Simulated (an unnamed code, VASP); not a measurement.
# GeH2 in two plane-wave programs

One calculation is typed for both programs; each brings its own data sets. How far apart do they land? The cell is generated by rule, not measured, and may not be a known phase. Of the first pair: The cell is taken from a series of runs on this material, whose earlier steps may have relaxed, scaled, displaced or heated it; both programs get it as it stands.

Main program and level: unnamed code; plane waves, with VASP 6.6.1 beside it; PBEsol.

## 1. Set-up

Symmetry: P4_2/mnm, No. 136, tetragonal system. Conventional cell: a = 4.323 Å, b = 4.323 Å, c = 3.242 Å, α = 90.00°, β = 90.00°, γ = 90.00°. Nearest to Ge lie 2 H at 1.89 Å. H has 1 Ge at 1.89 Å nearest. Farther neighbours are not listed.

Coordinates:

```cif
data_structure
_symmetry_space_group_name_H-M 'P 1'
_symmetry_Int_Tables_number 1
_cell_length_a 4.3233
_cell_length_b 4.3233
_cell_length_c 3.2421
_cell_angle_alpha 90.000
_cell_angle_beta 90.000
_cell_angle_gamma 90.000
_cell_volume 60.60
loop_
_atom_site_label
_atom_site_type_symbol
_atom_site_fract_x
_atom_site_fract_y
_atom_site_fract_z
_atom_site_occupancy
Ge1 Ge 0.00000 0.00000 0.00000 1
Ge2 Ge 0.50000 0.50000 0.50000 1
H3 H 0.30901 0.30901 0.00000 1
H4 H 0.69099 0.69099 0.00000 1
H5 H 0.80901 0.19099 0.50000 1
H6 H 0.19099 0.80901 0.50000 1
```

## 2. VASP: relaxation of cell and atoms, PBEsol, pair 1

The relaxed volume is the usual yardstick between codes: in a stiff, nearly cubic crystal its relative difference is about their pressure difference at one cell divided by the bulk modulus.

Lines of VASP's logs that name or quote its potential files are left out.

INCAR

```
SYSTEM = GeH2
PREC = Accurate
ENCUT = 500
EDIFF = 1E-07
NELM = 120
ISMEAR = 1
SIGMA = 0.15
LREAL = .FALSE.
ALGO = Normal
GGA = PS
NBANDS = 22
LORBIT = 11
LWAVE = .FALSE.
LCHARG = .FALSE.
ISIF = 3
IBRION = 2
NSW = 80
EDIFFG = -0.005
LASPH = .TRUE.
GGA_COMPAT = .FALSE.
NELMIN = 4
KPAR = 2
```

POSCAR

```
GeH2
1.0
    4.3233380000      0.0000000000      0.0000000000
    0.0000000000      4.3233380000      0.0000000000
    0.0000000000      0.0000000000      3.2420570000
Ge H
2 4
Direct
    0.0000000000      0.0000000000      1.0000000000
    0.5000000000      0.5000000000      0.5000000000
    0.3090060851      0.3090060851      1.0000000000
    0.6909939149      0.6909939149      1.0000000000
    0.8090060851      0.1909939149      0.5000000000
    0.1909939149      0.8090060851      0.5000000000
```

KPOINTS

```
Automatic mesh
0
Gamma
8 8 10
0 0 0
```

Potentials, in the order of the species: Ge_d and H (PBE family, release 64).

Run with:

```
$ mpirun -np 2 vasp_std
```

Numbers of over 12 decimals in the logs are rounded to 6 here.

Log:

```text
[banner, memory and clock lines left out]
running    2 mpi-ranks, on    1 nodes
 distrk:  each k-point on    1 cores,    2 groups
 distr:  one band on    1 cores,    1 groups

 POSCAR found type information on POSCAR GeH
 POSCAR found :  2 types and       6 ions
|                                                                             |
|               ----> ADVICE to this user running VASP <----                  |
|                                                                             |
|     You enforced a specific xc type in the INCAR file but a different       |
|     [... a line on the potential file left out ...]
|     I HOPE YOU KNOW WHAT YOU ARE DOING!                                     |
|                                                                             |

 LDA part: xc-table for (Slater+PW92), standard interpolation
 POSCAR, INCAR and KPOINTS ok, starting setup
 FFT: planning ... GRIDC
 FFT: planning ... GRID_SOFT
 FFT: planning ... GRID
 WAVECAR not read
 entering main loop
       N       E                     dE             d eps       ncg     rms          rms(c)
DAV:   1     0.211942646101E+03    0.21194E+03   -0.15858E+04  4528   0.347E+03
DAV:   2     0.125619015183E+02   -0.19938E+03   -0.19100E+03  3984   0.648E+02
DAV:   3    -0.194245395674E+02   -0.31986E+02   -0.31497E+02  4812   0.152E+02
DAV:   4    -0.206234246470E+02   -0.11989E+01   -0.11967E+01  4296   0.332E+01
DAV:   5    -0.206457454794E+02   -0.22321E-01   -0.22316E-01  4678   0.520E+00    0.403E+00
DAV:   6    -0.202938205811E+02    0.35192E+00   -0.24240E-01  5274   0.529E+00    0.202E+00
DAV:   7    -0.202055925288E+02    0.88228E-01   -0.24827E-01  5016   0.309E+00    0.373E-01
DAV:   8    -0.202067293349E+02   -0.11368E-02   -0.30449E-02  4594   0.253E+00    0.132E-01
DAV:   9    -0.202062019099E+02    0.52742E-03   -0.28399E-03  5160   0.981E-01    0.652E-02
DAV:  10    -0.202061828076E+02    0.19102E-04   -0.21677E-04  4282   0.123E-01    0.350E-02
DAV:  11    -0.202061833070E+02   -0.49931E-06   -0.87928E-05  5326   0.118E-01    0.135E-02
DAV:  12    -0.202061787881E+02    0.45188E-05   -0.11311E-05  4664   0.413E-02    0.455E-03
DAV:  13    -0.202061783561E+02    0.43202E-06   -0.15928E-06  5388   0.104E-02    0.185E-03
DAV:  14    -0.202061782600E+02    0.96064E-07   -0.52306E-08  2334   0.263E-03
   1 F= -.20206178E+02 E0= -.20205776E+02  d E =-.202062E+02
[...]
2 F= -.20206269E+02 E0= -.20205871E+02  d E =-.906388E-04
[...]
3 F= -.20206286E+02 E0= -.20205891E+02  d E =-.107651E-03
[...]
4 F= -.20206282E+02 E0= -.20205886E+02  d E =-.104108E-03
[...]
5 F= -.20206285E+02 E0= -.20205889E+02  d E =-.106595E-03
[...]
6 F= -.20206285E+02 E0= -.20205890E+02  d E =-.107018E-03
[...]
7 F= -.20206286E+02 E0= -.20205890E+02  d E =-.107473E-03
 curvature:  -0.81 expect dE=-0.109E-04 dE for cont linesearch -0.252E-06
 ZBRENT: accuracy reached
 trial: gam= 0.04362 g(F)=  0.566E-06 g(S)=  0.129E-04 ort = 0.683E-05 (trialstep = 0.111E+01)
 search vector abs. value=  0.143E-04
 bond charge predicted
       N       E                     dE             d eps       ncg     rms          rms(c)
DAV:   1    -0.202063334338E+02   -0.47737E-04   -0.60504E-04  4592   0.229E-01    0.354E-02
DAV:   2    -0.202063113202E+02    0.22114E-04   -0.37949E-05  5614   0.109E-01    0.217E-02
DAV:   3    -0.202062994749E+02    0.11845E-04   -0.15235E-05  6346   0.787E-02    0.226E-03
DAV:   4    -0.202062997143E+02   -0.23933E-06   -0.34557E-06  4240   0.182E-02    0.144E-03
DAV:   5    -0.202062997300E+02   -0.15733E-07   -0.74925E-08  2454   0.555E-03
   8 F= -.20206300E+02 E0= -.20205915E+02  d E =-.139968E-04
 ZBRENT: can't locate minimum, use default step
 trial-energy change:   -0.000014  1 .order   -0.000014   -0.000015   -0.000013
 step:   4.4529(harm=  7.9519)  dis= 0.00026  next Energy=   -20.206340 (dE=-0.545E-04)
 reached required accuracy - stopping structural energy minimisation
```

From OUTCAR (step 2):

```text
ion  position               nearest neighbor table
   1  0.000  0.000  0.000-   3 1.89   4 1.89
   2  0.500  0.500  0.500-   5 1.89   6 1.89
   3  0.309  0.309  0.000-   1 1.89
   4  0.691  0.691  0.000-   1 1.89
   5  0.809  0.191  0.500-   2 1.89
   6  0.191  0.809  0.500-   2 1.89

  LATTYP: Found a simple tetragonal cell.
 ALAT       =     4.3233380000
 C/A-ratio  =     0.7498967233

 Subroutine GETGRP returns: Found 16 space group operations
 (whereof  8 operations were pure point group operations)

The static configuration has the point symmetry D_2h.
 The point group associated with its full space group is D_4h.

 Found     90 irreducible k-points:

   k-points           NKPTS =     90   k-points in BZ     NKDIM =     90   number of bands    NBANDS=     22

   dimension x,y,z NGX =    32 NGY =   32 NGZ =   24
   dimension x,y,z NGXF=    64 NGYF=   64 NGZF=   48

   ENCUT  =  500.0 eV  36.75 Ry    6.06 a.u.   7.88  7.88  5.91*2*pi/ulx,y,z

   NELECT =      32.0000    total number of electrons

 k-points in reciprocal lattice and weights: Automatic mesh
   0.00000000  0.00000000  0.00000000       0.002
   0.12500000  0.00000000  0.00000000       0.006
   0.25000000  0.00000000  0.00000000       0.006
   0.37500000  0.00000000  0.00000000       0.006
   0.50000000  0.00000000  0.00000000       0.003
   0.12500000  0.12500000  0.00000000       0.006
   0.25000000  0.12500000  0.00000000       0.013
   0.37500000  0.12500000  0.00000000       0.013
   0.50000000  0.12500000  0.00000000       0.006
[...]
0.50000000  0.37500000  0.50000000       0.006
   0.50000000  0.50000000  0.50000000       0.002

 average (electrostatic) potential at core
       1 -75.1770       2 -75.1770       3 -32.7401       4 -32.7401       5 -32.7401
       6 -32.7401

 E-fermi :   4.3112

 k-point     1 :       0.0000    0.0000    0.0000
  band No.  band energies     occupation
    ...
     11      -8.9169      2.00000
     12      -3.3569      2.00000
     13      -1.7790      2.00000
     14      -1.7790      2.00000
     15       2.5975      2.00000
     16       5.7968     -0.00000
     17       6.1870     -0.00000
     18       7.0368     -0.00000
     19       7.0368     -0.00000
     20       9.5328      0.00000
    ...

 k-point     2 :       0.1250    0.0000    0.0000
  band No.  band energies     occupation
    ...
     11      -8.8060      2.00000
     12      -4.0597      2.00000
     13      -1.6714      2.00000
     14      -1.1240      2.00000
     15       2.3727      2.00000
     16       5.8998     -0.00000
     17       6.3080     -0.00000
     18       6.5052     -0.00000
     19       7.0307     -0.00000
     20       9.3245      0.00000
    ...

 k-point     3 :       0.2500    0.0000    0.0000
  band No.  band energies     occupation
    ...
     11      -8.4748      2.00000
     12      -5.1773      2.00000
     13      -1.3545      2.00000
     14      -0.1633      2.00000
     15       1.8412      2.00000
     16       4.9869     -0.00000
     17       6.2040     -0.00000
     18       6.9888     -0.00000
     19       7.6248      0.00000
     20       8.7775      0.00000
    ...

  Total       -0.0175443     -0.0175443      0.0215927      0.0000000      0.0000000      0.0000000
  in kB       -0.4652350     -0.4652350      0.5725913      0.0000000      0.0000000      0.0000000
  external PRESSURE =      -0.1192929 kB  Pullay stress =       0.0000000 kB

  energy-cutoff  :      500.00
  volume of cell :       60.42
      direct lattice vectors                 reciprocal lattice vectors
     4.317741494  0.000000000  0.000000000     0.231602564  0.000000000  0.000000000
    -0.000000000  4.317741494  0.000000000     0.000000000  0.231602564  0.000000000
     0.000000000  0.000000000  3.240861452     0.000000000  0.000000000  0.308559935

 POSITION                                       TOTAL-FORCE (eV/Angst)
 -----------------------------------------------------------------------------------
      4.31774      0.00000      0.00000        -0.000000      0.000000      0.000000
      2.15887      2.15887      1.62043        -0.000000      0.000000      0.000000
      1.33428      1.33428      0.00000         0.002173      0.002173      0.000000
      2.98346      2.98346      0.00000        -0.002173     -0.002173      0.000000
      3.49315      0.82459      1.62043         0.002173     -0.002173      0.000000
      0.82459      3.49315      1.62043        -0.002173      0.002173      0.000000
 -----------------------------------------------------------------------------------
    total drift:                                0.000000     -0.000000     -0.000000

  FREE ENERGIE OF THE ION-ELECTRON SYSTEM (eV)
  ---------------------------------------------------
  free  energy   TOTEN  =       -20.2062997300 eV

  energy  without entropy=      -20.2051443218  energy(sigma->0) =      -20.20591459

 reached required accuracy - stopping structural energy minimisation

 total charge
# of ion       s       p       d       tot
------------------------------------------
    1        1.285   0.892  10.048  12.225
    2        1.285   0.892  10.048  12.225
    3        0.482   0.015   0.000   0.497
    4        0.482   0.015   0.000   0.497
    5        0.482   0.015   0.000   0.497
    6        0.482   0.015   0.000   0.497
--------------------------------------------------
tot          4.496   1.844  20.095  26.436

[... 3 further parts left out ...]
```

The run keeps the 16 symmetry operations of its start, so it cannot find a distortion of lower symmetry.

## 3. The unnamed code: relaxation of cell and atoms, PBEsol, pair 1

The unnamed code runs on its default PAW (the set named soft_2) files.

The same cell, functional, mesh and smearing now go to the unnamed code, which takes its cutoff from its data sets.

input.yaml

```yaml
crystal:
  lattice:
    - [4.3233380792, 0.0, 0.0]
    - [0.0, 4.3233380792, 0.0]
    - [0.0, 0.0, 3.2420573331]
  atoms:
    - { symbol: Ge, position: [0.0, 0.0, 0.0] }
    - { symbol: Ge, position: [0.5, 0.5, 0.5] }
    - { symbol: H, position: [0.3090060399, 0.3090060399, 0.0] }
    - { symbol: H, position: [0.6909939601, 0.6909939601, 0.0] }
    - { symbol: H, position: [0.8090060399, 0.1909939601, 0.5] }
    - { symbol: H, position: [0.1909939601, 0.8090060399, 0.5] }
kpoints:
  mp_grid: { grid: [8, 8, 10] }
hamiltonian:
  xc: pbesol
scf:
  occupations: { method: methfessel_paxton, width: 0.15 }
output:
  forces: true
  stress: true
  eigenvalues: true
relax:
  adjacent_minimum: "off"
  f_tol: 0.001
  max_steps: 60
  cell: { stress_tol: 0.01 }
```

Run with:

```
$ dft run input.yaml --threads 8 --pin off --max-ram 14336MiB --backend cpu --events-out ev --progress --plain --runs-dir out
```

Log:

```text
Engine: dft, aarch64-unknown-linux-gnu
Pseudopotentials: kind: paw
Pseudopotential: Ge, paw, valence charge 14, recommended cutoff 420 eV (normal), Ge.paw
Pseudopotential: H, paw, valence charge 1, recommended cutoff 420 eV (normal), H.paw
Functional definition: PBEsol
  exchange = pbesol_x
  correlation = pbesol_c
Crystal: 6 atoms, lattice volume = 60.598 Å³
Basis set: ecut = 420 eV, 1187 PW (Γ), exchange–correlation on 60×60×48 points (8 copies of the dense FFT grid, shifted against one another)
Bands: 22, of which v1, the nominal top of the filled ones, is band 16 counted from 1 (15 counted from 0)
Symmetry: 16 space group operations
Space group: P42/mnm (ITA 136), of the structure as read, at distance tolerance 3.9e-5 Å
k-points: 90 of 640
Non-local potential: Ge, projectors of the file, l = 0: 2, l = 1: 2, l = 2: 3, l = 3: 1
Non-local potential: H, projectors of the file, l = 0: 2, l = 1: 1
PAW form: soft (Blöchl's): semilocal exchange-correlation on the pseudo side does not see the compensation charge
PAW frozen core: Ge, regenerated for the run's functional, and the local potential with it (the file was generated under x = pbe(κ = 0.804, μ = 0.219515), c = pbe(β = 0.066725))
PAW one-centre angular grid: Ge, 590 points (default); XC on 64 Gauss nodes
PAW one-centre angular grid: H, 110 points (default); XC on 64 Gauss nodes
Initial density: superposition of atomic densities (neutral atoms: chi_scale 0, normalization atom), corrected by the library's trained network
Initial wavefunctions: pseudopotential atomic-orbital guess
Functional: x = pbesol(κ = 0.804, μ = 0.123457), c = pbesol(β = 0.046)
SCF iter   1: F=—  HF=-8566.751636 eV  |F-HF|=—  |Δ(HF+E_count)|=         —  Δρ=8.00e-3  dr2=2.99e-2  ethr=1.77e-3  ⟨swp⟩=5.1  Hψ=8042  notcnv=0
preconditioner: auto → Kerker (q_TF=auto, 2.453 Å⁻¹)  [metal: Δε(μ)=0.064 eV  Ē_g=21.878 eV  σ=0.150 eV  W_gap=0.33  n_scr=18 (ndim 8)  ℏωp=27.0 eV  f_vac=0.000  D(μ)=1.50/eV (n_scr^D=10)]
SCF iter   2: F=—  HF=-8566.743448 eV  |F-HF|=—  |Δ(HF+E_count)|=   8.19e-3  S|Δr|=    0.00e0  Δρ=4.22e-3  dr2=8.82e-3  ethr=9.35e-5  ⟨swp⟩=1.0  Hψ=2700  notcnv=0
SCF iter   3: F=—  HF=-8566.740614 eV  |F-HF|=—  |Δ(HF+E_count)|=   2.83e-3  S|Δr|=    0.00e0  Δρ=6.85e-4  dr2=1.53e-4  ethr=2.75e-5  ⟨swp⟩=2.6  Hψ=3033  notcnv=0
SCF iter   4: F=—  HF=-8566.740459 eV  |F-HF|=—  |Δ(HF+E_count)|=   1.55e-4  S|Δr|=    0.00e0  Δρ=3.89e-4  dr2=5.62e-5  ethr=4.77e-7  ⟨swp⟩=2.2  Hψ=3102  notcnv=0
SCF iter   5: F=—  HF=-8566.740522 eV  |F-HF|=—  |Δ(HF+E_count)|=   6.26e-5  S|Δr|=    0.00e0  Δρ=1.67e-4  dr2=1.14e-5  ethr=1.76e-7  ⟨swp⟩=2.0  Hψ=3320  notcnv=0
SCF iter   6: F=—  HF=-8566.740512 eV  |F-HF|=—  |Δ(HF+E_count)|=   9.87e-6  S|Δr|=    0.00e0  Δρ=5.06e-5  dr2=1.47e-6  ethr=3.57e-8  ⟨swp⟩=2.0  Hψ=3261  notcnv=0
SCF iter   7: F=-8566.740511 eV  HF=-8566.740511 eV  |F-HF|=5.49e-10  |Δ(HF+E_count)|=   7.84e-7  S|Δr|=    0.00e0  Δρ=5.30e-6  dr2=2.90e-8  ethr=3.13e-10  ⟨swp⟩=5.4  Hψ=8791  notcnv=0
SCF 1 converged in 7 iterations: F = -8566.740511 eV  dr2 = 2.90e-8
  greatest PAW one-centre occupation: 0.998 electrons in one spin orbital (limit 2), on the Ge atom at site 0 (counted from 0), in its partial waves of l = 2
relax step   1: F+E_penalty+E_count = -8566.74051094 eV  Δ(F+E_penalty+E_count) = +0.000e0 eV  max|allowed force component| = 1.222e-3 eV/Å  Δτ_max = 0.0000 Å  P = +0.010 GPa  Ω = 60.598 Å³  (7 SCF iters, dr2 threshold 1.00e-7 eV, accepted)
[...]
relax step   2: F+E_penalty+E_count = -8566.74055374 eV  Δ(F+E_penalty+E_count) = -4.280e-5 eV  max|allowed force component| = 1.091e-3 eV/Å  Δτ_max = 0.0014 Å  P = -0.005 GPa  Ω = 60.589 Å³  energy of the carried Pulay correction = +7.840e-6 eV  (4 SCF iters, dr2 threshold 9.98e-9 eV, accepted)
[...]
relax step   3: F+E_penalty+E_count = -8566.74063073 eV  Δ(F+E_penalty+E_count) = -7.699e-5 eV  max|allowed force component| = 5.718e-4 eV/Å  Δτ_max = 0.0034 Å  P = +0.008 GPa  Ω = 60.524 Å³  energy of the carried Pulay correction = +6.345e-5 eV  (6 SCF iters, dr2 threshold 1.68e-9 eV, accepted)
[...]
relax step   4: F+E_penalty+E_count = -8566.74061390 eV  Δ(F+E_penalty+E_count) = +1.683e-5 eV  max|allowed force component| = 5.682e-5 eV/Å  Δτ_max = 0.0010 Å  P = -0.001 GPa  Ω = 60.547 Å³  energy of the carried Pulay correction = +4.323e-5 eV  (5 SCF iters, dr2 threshold 3.81e-10 eV, accepted)
[...]
relax step   5: F+E_penalty+E_count = -8566.74055383 eV  Δ(F+E_penalty+E_count) = +6.007e-5 eV  max|allowed force component| = 5.551e-5 eV/Å  Δτ_max = 0.0000 Å  P = -0.001 GPa  Ω = 60.547 Å³  stress off target by 1.19e-3 GPa  SCF on the basis re-selected at this cell (its energy is not comparable with the rows above)  (7 SCF iters)
basis re-selected at this cell: Δ(F+E_penalty+E_count) = +6.007e-5 eV, ΔP = -0.000 GPa vs the last step (what re-selecting the basis moved, of the pressure what is left beyond the Pulay correction that the steps carried, after the strain that the cell walked since its last selection, with what the two solves' SCF thresholds leave and, on support functions, any second-order correction that the steps lacked; it is no m [...]
SCF converged after 7 iterations
Stability not checked: this state was not tested for a lower state beside it, because cold or Methfessel-Paxton smearing, or corrected tetrahedra, fill the levels in a way that the test cannot read (fill_not_monotonic; see scf.lower_state_search)
Free energy (F): -8566.740554 eV
Harris-Foulkes:  -8566.740554 eV  (|F-HF|=3.64e-12)
Internal energy: -8566.739779 eV  (E = F + TS)
E sigma→0 (E₀):  -8566.740360 eV
Entropy (-TS):   -0.000775 eV (-0.129 meV/atom)
Fermi energy:    7.140968 eV
--- Per-component energies (eV) ---
  E_band       = -346.082913
  E_kinetic    = 271.396179
  E_local      = -4920.341935  (includes V_loc(G=0)·N_el)
  E_nonlocal   = 838.221638
  E_hartree    = 2125.827606
  E_xc         = -184.217509
  E_vxc        = -173.844619  (∫ρ·V_xc dr)
  E_paw        = -3951.527378  (= ΣΔE_a)
  E_vpaw       = -613.166156  (= ΣTr[D̂ρ^β])
  E_aug_tail   = -0.003212  (compensation charges beyond the density's cutoff)
  E_ewald      = -2747.931040
  E_core_change = 1.835872  (= ΣΔE_core)
  E_smearing   = -0.000775  (= −TS)
  E_closure    = 0.000000  (closes the sum)
  Σ components = -8566.740554   (vs F -8566.740554, Δ=0.00e0)
--- Forces (eV/Å), atoms counted from 1 ---
  atom   1  Ge     0.00000000     0.00000000     0.00000000
  atom   2  Ge    -0.00000000    -0.00000000     0.00000000
  atom   3  H      0.00005551     0.00005551     0.00000000
  atom   4  H     -0.00005551    -0.00005551     0.00000000
  atom   5  H      0.00005551    -0.00005551     0.00000000
  atom   6  H     -0.00005551     0.00005551     0.00000000
  max |Σ_I F_I| component: 4.74e-20 eV/Å
--- Stress (GPa, compression-positive) ---
       -0.001195       0.000000       0.000000
        0.000000      -0.001195       0.000000
        0.000000       0.000000      -0.000906
  P = ⅓ Tr σ = -0.0011 GPa (-0.011 kbar)
--- Band table (eV; the first three rows and the last of 90) ---
  k-point 0: bands = [... 12 lower, 1.0863, 1.0863, 5.4195, 8.5799, 9.0323, 9.8880, 9.8880, 12.3198, ... 2 higher]
  k-point 1: bands = [... 12 lower, 1.2048, 1.2048, 4.4086, 9.1704, 9.2129, 9.9352, 9.9352, 10.6166, ... 2 higher]
  k-point 2: bands = [... 12 lower, 1.5470, 1.5470, 2.6241, 8.4250, 9.5849, 9.8609, 9.8609, 10.1129, ... 2 higher]
  k-point 89: bands = [... 12 lower, 1.2300, 1.2300, 1.7669, 1.7669, 5.5296, 5.5296, 13.9744, 13.9744, ... 2 higher]
--- Relaxed structure (4 steps of the walk, 4 accepted, 1 SCFs on fresh bases) ---
  F+E_penalty+E_count = -8566.74055383 eV   max|allowed force component| = 5.551e-5 eV/Å   (the final SCF, on the basis selected at the relaxed cell)
  cell:  # Å, volume = 60.5473 Å³
    - [4.316154, 0, 0.0]
    - [0, 4.316154, 0.0]
    - [0.0, 0.0, 3.250131]
  atoms:
    - { symbol: Ge, position: [0, 0, 0.0] }
    - { symbol: Ge, position: [0.5, 0.5, 0.5] }
    - { symbol: H, position: [0.309627, 0.309627, 0.0] }
    - { symbol: H, position: [0.690373, 0.690373, 0.0] }
    - { symbol: H, position: [0.809627, 0.190373, 0.5] }
    - { symbol: H, position: [0.190373, 0.809627, 0.5] }
```

Wall time 4.3 s (8 threads of Arm Neoverse V2, shared host).

In the SCF lines HF is the Harris–Foulkes energy and dr2 the Hartree energy of the density residual, in eV; the loop may stop once dr2 is under the threshold and the program's other checks hold. Hψ counts applications of the Hamiltonian.

(Continued in part 2 of 2.)

[Lines on the potential files, build, host, timing and source positions are cut from VASP's logs without a mark.]

[Logs are printed without paths, hosts, clocks, repeated set-up lines and the standing remarks that a program may print on its own settings, such as how far it seeks lower states.]

[Hosts, paths, dates, database ids (printed as entryN), source tags and the programs' standing remarks are cut or masked in the printed files.]

[VASP runs that did not converge can be left out without a line of their own.]
